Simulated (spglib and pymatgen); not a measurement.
Simulated powder pattern, Co Kα, λ = 1.79026 Å (kinematic, ideal powder, no thermal factors, no anomalous dispersion; the 14 strongest lines at most, above 1 %, up to 2θ = 90°):

```
2θ (°)  I/Imax (%)
------  ----------
23.88           69
28.89          100
28.93           27
32.67           25
33.70           84
33.73           29
37.55           84
38.09           65
42.50           35
47.41           24
47.90           36
61.55           22
64.07           27
65.93           19
```

Question: Which structure gives this pattern?
A. HPbBrO, Pnma (No. 62), a = 7.5047 Å, b = 4.1486 Å, c = 10.1790 Å, α = β = γ = 90.00°
B. MnH4(BrO)2, C2/m (No. 12), a = 8.0447 Å, b = 8.9208 Å, c = 3.9636 Å, α = γ = 90.00°, β = 100.41°
C. Ba8Sb4H2O, I4/mmm (No. 139), a = b = 5.2627 Å, c = 37.9493 Å, α = β = γ = 90.00°
D. BaHBrO, Pnma (No. 62), a = 7.6233 Å, b = 4.4105 Å, c = 10.5088 Å, α = β = γ = 90.00°

Answer: D, BaHBrO, Pnma (No. 62), a = 7.6233 Å, b = 4.4105 Å, c = 10.5088 Å, α = β = γ = 90.00°

Other candidates: MnH4(BrO)2, DFT-relaxed, Materials Project mp-24129; HPbBrO, DFT-relaxed, Materials Project mp-643727; Ba8Sb4H2O, DFT-relaxed, Materials Project mp-1104424.

Structure: Materials Project mp-643036, relaxed with DFT. By spglib and pymatgen, symprec 0.01 Å.
